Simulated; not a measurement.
The Bader charge of Ga in a series of structures.

Cell A: a periodic stack of composition Ta32Ga30N32O45, 8.82 g/cm³, lattice held at the given values, so it may be under stress; metallic (partly filled levels) with PBE; spin state with PBE: run without spin, k-point mesh 3×3×1.
```
CELL_PARAMETERS angstrom
      8.46516     0.00000     0.00000
      0.00000     8.46516     0.00000
      0.00000     0.00000    23.77381
ATOMIC_POSITIONS crystal
  N  0.77253 0.77536 0.11368
  N  0.77011 0.51967 0.98440
  N  0.77069 0.78998 0.30197
  N  0.77248 0.53597 0.19626
  Ta 0.77776 0.53694 0.07904
  Ta 0.78280 0.78358 0.98427
  Ta 0.77374 0.54738 0.29222
  Ta 0.77453 0.79291 0.20200
  N  0.77424 0.28701 0.09787
  N  0.77614 0.04524 0.98750
  N  0.76471 0.29282 0.29729
  N  0.77714 0.03916 0.17283
  Ta 0.77224 0.02504 0.08271
  Ta 0.78018 0.27578 0.95365
  Ta 0.77680 0.03524 0.29474
  Ta 0.77542 0.28059 0.20131
  N  0.52298 0.53319 0.09623
  N  0.53768 0.27950 0.98866
  N  0.52241 0.54283 0.28548
  N  0.52362 0.28787 0.18699
  Ta 0.52999 0.28268 0.08212
  Ta 0.52338 0.52935 0.99306
  Ta 0.52014 0.28853 0.28077
  Ta 0.52122 0.53798 0.19542
  N  0.52260 0.03268 0.10281
  N  0.52379 0.78019 0.98768
  N  0.52114 0.04351 0.29808
  N  0.52314 0.78791 0.18803
  Ta 0.53945 0.78295 0.08273
  Ta 0.52501 0.03093 0.99415
  Ta 0.52672 0.79749 0.28198
  Ta 0.53531 0.03817 0.19746
  N  0.27399 0.78455 0.09355
  N  0.27143 0.52755 0.99182
  N  0.27828 0.79588 0.29020
  N  0.27156 0.53744 0.18739
  Ta 0.26052 0.53326 0.08519
  Ta 0.27637 0.77747 0.00224
  Ta 0.27315 0.54127 0.29328
  Ta 0.27275 0.78392 0.19867
  N  0.27494 0.28354 0.09787
  N  0.27089 0.02714 0.99024
  N  0.27459 0.28974 0.29931
  N  0.27088 0.03793 0.18972
  Ta 0.27921 0.03432 0.08393
  Ta 0.27588 0.27718 0.00106
  Ta 0.27469 0.04528 0.28135
  Ta 0.27065 0.29162 0.20073
  N  0.01754 0.53442 0.11360
  N  0.01330 0.27132 0.99184
  N  0.02232 0.54278 0.30490
  N  0.02323 0.28615 0.19087
  Ta 0.01914 0.29467 0.08431
  Ta 0.01759 0.52290 0.99020
  Ta 0.01951 0.29518 0.29778
  Ta 0.02330 0.53817 0.20464
  N  0.02669 0.03335 0.09246
  N  0.03511 0.77704 0.98774
  N  0.03028 0.04138 0.29529
  N  0.02411 0.78958 0.18939
  Ta 0.00834 0.77375 0.08426
  Ta 0.02041 0.02445 0.00148
  Ta 0.02615 0.78735 0.29193
  Ta 0.01054 0.03785 0.20195
  Ga 0.66453 0.52550 0.76349
  Ga 0.92964 0.65208 0.50271
  Ga 0.42363 0.57926 0.88325
  Ga 0.36556 0.64339 0.68317
  Ga 0.56321 0.91278 0.75286
  Ga 0.75774 0.18013 0.79807
  Ga 0.32690 0.37671 0.77809
  Ga 0.73756 0.93528 0.57074
  Ga 0.01195 0.29425 0.46375
  Ga 0.13732 0.12021 0.80308
  Ga 0.74337 0.73215 0.84767
  Ga 0.58757 0.06160 0.45257
  Ga 0.92642 0.88697 0.71772
  Ga 0.76496 0.58320 0.64173
  Ga 0.08735 0.82973 0.85879
  Ga 0.18358 0.66709 0.42076
  Ga 0.87113 0.94450 0.40108
  Ga 0.16377 0.39728 0.56999
  Ga 0.03277 0.46821 0.87284
  Ga 0.51161 0.58459 0.56026
  Ga 0.15683 0.77945 0.57123
  Ga 0.03022 0.08556 0.60006
  Ga 0.04901 0.35141 0.70305
  Ga 0.75387 0.34901 0.41195
  Ga 0.29311 0.05326 0.67228
  Ga 0.46749 0.99169 0.88376
  Ga 0.38942 0.40737 0.45833
  Ga 0.61712 0.70158 0.42673
  Ga 0.70133 0.21413 0.67828
  Ga 0.53424 0.23364 0.57647
  O  0.97696 0.29219 0.38233
  O  0.85357 0.45311 0.47516
  O  0.74255 0.02717 0.72392
  O  0.91671 0.70990 0.67560
  O  0.17630 0.44767 0.45643
  O  0.57232 0.05045 0.53111
  O  0.80528 0.13358 0.44884
  O  0.13740 0.75565 0.48898
  O  0.95253 0.89520 0.56102
  O  0.51733 0.89144 0.41028
  O  0.70665 0.54539 0.37769
  O  0.01362 0.92054 0.79165
  O  0.15179 0.28002 0.63663
  O  0.66798 0.73101 0.58507
  O  0.49038 0.16478 0.64934
  O  0.96573 0.24137 0.77117
  O  0.87895 0.83005 0.89700
  O  0.37348 0.35471 0.53884
  O  0.53030 0.26840 0.42295
  O  0.79615 0.79245 0.46209
  O  0.22106 0.50332 0.72262
  O  0.19186 0.32666 0.84123
  O  0.33161 0.57556 0.37503
  O  0.32526 0.63467 0.60353
  O  0.06237 0.02704 0.68076
  O  0.84825 0.39238 0.67495
  O  0.04914 0.80169 0.37890
  O  0.83637 0.53573 0.82907
  O  0.47292 0.51060 0.80866
  O  0.78617 0.23049 0.87893
  O  0.19352 0.64349 0.86901
  O  0.38663 0.86048 0.70959
  O  0.57352 0.57539 0.69041
  O  0.06731 0.22121 0.53318
  O  0.23454 0.99643 0.86362
  O  0.64558 0.42671 0.58670
  O  0.70618 0.75175 0.77024
  O  0.02735 0.57688 0.57046
  O  0.24297 0.97112 0.59640
  O  0.63786 0.30875 0.75125
  O  0.53266 0.77392 0.86833
  O  0.57576 0.04769 0.81592
  O  0.49523 0.59504 0.48046
  O  0.28965 0.17335 0.74694
  O  0.79400 0.11813 0.61163
```

Cell B: a periodic stack of composition Ta32Ga30N32O44, 8.81 g/cm³, lattice held at the given values, so it may be under stress; metallic (partly filled levels) with PBE; spin state with PBE: run without spin, k-point mesh 3×3×1.
```yaml
crystal:
  lattice:
    - [8.46516, 0.00000, 0.00000]
    - [0.00000, 8.46516, 0.00000]
    - [0.00000, 0.00000, 23.77381]
  atoms:
    - { symbol: N, position: [0.76257, 0.78523, 0.11430] }
    - { symbol: N, position: [0.75877, 0.52264, 0.98624] }
    - { symbol: N, position: [0.76127, 0.79400, 0.29850] }
    - { symbol: N, position: [0.75982, 0.53784, 0.19027] }
    - { symbol: Ta, position: [0.76446, 0.54152, 0.08161] }
    - { symbol: Ta, position: [0.77037, 0.78598, 0.98687] }
    - { symbol: Ta, position: [0.76274, 0.54955, 0.28914] }
    - { symbol: Ta, position: [0.75953, 0.78925, 0.20228] }
    - { symbol: N, position: [0.76161, 0.28649, 0.10058] }
    - { symbol: N, position: [0.76614, 0.04651, 0.99053] }
    - { symbol: N, position: [0.75368, 0.29519, 0.29789] }
    - { symbol: N, position: [0.76373, 0.04031, 0.19105] }
    - { symbol: Ta, position: [0.75660, 0.02943, 0.08376] }
    - { symbol: Ta, position: [0.76535, 0.27897, 0.95755] }
    - { symbol: Ta, position: [0.75513, 0.04002, 0.29927] }
    - { symbol: Ta, position: [0.76258, 0.29014, 0.20157] }
    - { symbol: N, position: [0.50928, 0.53491, 0.09605] }
    - { symbol: N, position: [0.52527, 0.28284, 0.98955] }
    - { symbol: N, position: [0.51191, 0.54191, 0.28608] }
    - { symbol: N, position: [0.50953, 0.28919, 0.18951] }
    - { symbol: Ta, position: [0.51722, 0.28008, 0.08300] }
    - { symbol: Ta, position: [0.51210, 0.53312, 0.99444] }
    - { symbol: Ta, position: [0.51036, 0.28906, 0.28279] }
    - { symbol: Ta, position: [0.50957, 0.54171, 0.19568] }
    - { symbol: N, position: [0.51396, 0.03679, 0.11107] }
    - { symbol: N, position: [0.51283, 0.78180, 0.98720] }
    - { symbol: N, position: [0.50208, 0.04508, 0.30061] }
    - { symbol: N, position: [0.50926, 0.78893, 0.18678] }
    - { symbol: Ta, position: [0.52578, 0.78965, 0.08375] }
    - { symbol: Ta, position: [0.51395, 0.03199, 0.99338] }
    - { symbol: Ta, position: [0.51447, 0.79780, 0.28593] }
    - { symbol: Ta, position: [0.51350, 0.03743, 0.20043] }
    - { symbol: N, position: [0.26057, 0.78570, 0.09411] }
    - { symbol: N, position: [0.26006, 0.53142, 0.99211] }
    - { symbol: N, position: [0.26282, 0.79674, 0.29274] }
    - { symbol: N, position: [0.25856, 0.53883, 0.18914] }
    - { symbol: Ta, position: [0.24924, 0.53528, 0.08495] }
    - { symbol: Ta, position: [0.26621, 0.78122, 0.00257] }
    - { symbol: Ta, position: [0.26184, 0.54441, 0.29096] }
    - { symbol: Ta, position: [0.26168, 0.78652, 0.20053] }
    - { symbol: N, position: [0.26233, 0.28491, 0.09822] }
    - { symbol: N, position: [0.25922, 0.03141, 0.99002] }
    - { symbol: N, position: [0.26186, 0.29129, 0.29783] }
    - { symbol: N, position: [0.25737, 0.03890, 0.18843] }
    - { symbol: Ta, position: [0.27544, 0.03485, 0.08492] }
    - { symbol: Ta, position: [0.26491, 0.28081, 0.00241] }
    - { symbol: Ta, position: [0.26127, 0.04431, 0.28247] }
    - { symbol: Ta, position: [0.25676, 0.29204, 0.20113] }
    - { symbol: N, position: [0.00751, 0.53908, 0.11379] }
    - { symbol: N, position: [0.00189, 0.27403, 0.99363] }
    - { symbol: N, position: [0.01224, 0.54248, 0.30314] }
    - { symbol: N, position: [0.01044, 0.28762, 0.18928] }
    - { symbol: Ta, position: [0.00632, 0.29757, 0.08597] }
    - { symbol: Ta, position: [0.00614, 0.52549, 0.99199] }
    - { symbol: Ta, position: [0.00606, 0.29555, 0.29450] }
    - { symbol: Ta, position: [0.00915, 0.54074, 0.20392] }
    - { symbol: N, position: [0.01451, 0.03550, 0.09274] }
    - { symbol: N, position: [0.02325, 0.78002, 0.98870] }
    - { symbol: N, position: [0.01208, 0.04241, 0.29786] }
    - { symbol: N, position: [0.01150, 0.79264, 0.19368] }
    - { symbol: Ta, position: [0.99649, 0.77675, 0.08414] }
    - { symbol: Ta, position: [0.01137, 0.02766, 0.00274] }
    - { symbol: Ta, position: [0.00969, 0.78833, 0.29575] }
    - { symbol: Ta, position: [0.00761, 0.04040, 0.20496] }
    - { symbol: Ga, position: [0.65271, 0.51983, 0.76618] }
    - { symbol: Ga, position: [0.87018, 0.57163, 0.52530] }
    - { symbol: Ga, position: [0.41945, 0.57840, 0.88450] }
    - { symbol: Ga, position: [0.37623, 0.64594, 0.67840] }
    - { symbol: Ga, position: [0.56885, 0.90731, 0.75045] }
    - { symbol: Ga, position: [0.73884, 0.19391, 0.80357] }
    - { symbol: Ga, position: [0.29763, 0.40253, 0.77635] }
    - { symbol: Ga, position: [0.73958, 0.90982, 0.56056] }
    - { symbol: Ga, position: [0.03556, 0.26813, 0.46183] }
    - { symbol: Ga, position: [0.12939, 0.12033, 0.80682] }
    - { symbol: Ga, position: [0.73997, 0.72965, 0.84830] }
    - { symbol: Ga, position: [0.67988, 0.09396, 0.44670] }
    - { symbol: Ga, position: [0.92445, 0.88148, 0.71612] }
    - { symbol: Ga, position: [0.78593, 0.56288, 0.65188] }
    - { symbol: Ga, position: [0.08393, 0.82541, 0.85603] }
    - { symbol: Ga, position: [0.18335, 0.63912, 0.42543] }
    - { symbol: Ga, position: [0.97062, 0.87408, 0.45279] }
    - { symbol: Ga, position: [0.20995, 0.39908, 0.57052] }
    - { symbol: Ga, position: [0.02392, 0.47129, 0.87610] }
    - { symbol: Ga, position: [0.54508, 0.69017, 0.55555] }
    - { symbol: Ga, position: [0.16385, 0.77531, 0.56557] }
    - { symbol: Ga, position: [0.06432, 0.08782, 0.59249] }
    - { symbol: Ga, position: [0.03948, 0.26751, 0.70085] }
    - { symbol: Ga, position: [0.77868, 0.39096, 0.40573] }
    - { symbol: Ga, position: [0.29768, 0.05295, 0.67267] }
    - { symbol: Ga, position: [0.46413, 0.98923, 0.88241] }
    - { symbol: Ga, position: [0.42869, 0.41025, 0.46671] }
    - { symbol: Ga, position: [0.54225, 0.71300, 0.40010] }
    - { symbol: Ga, position: [0.69043, 0.19760, 0.67312] }
    - { symbol: Ga, position: [0.52319, 0.16145, 0.56953] }
    - { symbol: O, position: [0.97499, 0.29968, 0.38259] }
    - { symbol: O, position: [0.85953, 0.40049, 0.47854] }
    - { symbol: O, position: [0.73459, 0.00600, 0.71087] }
    - { symbol: O, position: [0.93160, 0.70567, 0.67306] }
    - { symbol: O, position: [0.20404, 0.43398, 0.46114] }
    - { symbol: O, position: [0.56944, 0.02434, 0.50759] }
    - { symbol: O, position: [0.90343, 0.07766, 0.46723] }
    - { symbol: O, position: [0.16813, 0.79314, 0.48329] }
    - { symbol: O, position: [0.96517, 0.90136, 0.56921] }
    - { symbol: O, position: [0.73962, 0.02104, 0.37851] }
    - { symbol: O, position: [0.72099, 0.57378, 0.37508] }
    - { symbol: O, position: [0.02933, 0.90779, 0.78559] }
    - { symbol: O, position: [0.16813, 0.27585, 0.63457] }
    - { symbol: O, position: [0.47694, 0.16994, 0.64764] }
    - { symbol: O, position: [0.94447, 0.21576, 0.77536] }
    - { symbol: O, position: [0.87826, 0.83556, 0.89393] }
    - { symbol: O, position: [0.41956, 0.34059, 0.54232] }
    - { symbol: O, position: [0.57801, 0.28920, 0.42399] }
    - { symbol: O, position: [0.81218, 0.75448, 0.48648] }
    - { symbol: O, position: [0.23342, 0.52652, 0.71771] }
    - { symbol: O, position: [0.17461, 0.33216, 0.83924] }
    - { symbol: O, position: [0.32777, 0.56922, 0.37404] }
    - { symbol: O, position: [0.34831, 0.64067, 0.59735] }
    - { symbol: O, position: [0.04932, 0.04036, 0.67676] }
    - { symbol: O, position: [0.85549, 0.35443, 0.66765] }
    - { symbol: O, position: [0.03654, 0.77550, 0.38472] }
    - { symbol: O, position: [0.82410, 0.52837, 0.83043] }
    - { symbol: O, position: [0.46962, 0.49182, 0.81183] }
    - { symbol: O, position: [0.76467, 0.23776, 0.88246] }
    - { symbol: O, position: [0.19084, 0.64047, 0.86714] }
    - { symbol: O, position: [0.38906, 0.86378, 0.70789] }
    - { symbol: O, position: [0.58573, 0.57478, 0.68926] }
    - { symbol: O, position: [0.11225, 0.22336, 0.53270] }
    - { symbol: O, position: [0.22804, 0.99641, 0.86366] }
    - { symbol: O, position: [0.70993, 0.53831, 0.57799] }
    - { symbol: O, position: [0.70842, 0.74677, 0.76995] }
    - { symbol: O, position: [0.06276, 0.56929, 0.56462] }
    - { symbol: O, position: [0.26222, 0.96443, 0.59627] }
    - { symbol: O, position: [0.63878, 0.30471, 0.74691] }
    - { symbol: O, position: [0.52643, 0.77215, 0.86496] }
    - { symbol: O, position: [0.57129, 0.04604, 0.81252] }
    - { symbol: O, position: [0.49837, 0.61992, 0.47698] }
    - { symbol: O, position: [0.25107, 0.19291, 0.74274] }
    - { symbol: O, position: [0.73757, 0.12330, 0.59423] }
```

Computed with an electronic-structure code (plane waves, PAW), the program's default PAW set, cutoff 420 eV. The structures are at rest with PBE, within the held lattices. Neutral cells; Fermi-Dirac smearing of at most 0.05 eV in the solids, energies taken to zero width. Larger cells are relaxed on a coarser mesh till forces fall under 0.03 eV/Å, which some starts already meet. No structure search was made; lower ones may exist. Spin-orbit coupling is left out. Values are for these cell sizes. A dispersion term ran beside these levels; it doesn't touch the electrons. Electrons of density maxima off the nuclei are shared among the atoms. Mean over the atoms, with the range where they differ; positive means electrons lost.

Task: What does PBE give for the Bader charge of Ga of each cell (e)?

Result: 
```
system                  PBE
------  -------------------
A       1.74 (1.04 to 1.90)
B       1.69 (0.91 to 1.88)
```

With PBE the value of A exceeds that of B by 0.05 e.

The program is a quantum-chemistry and plane-wave code.
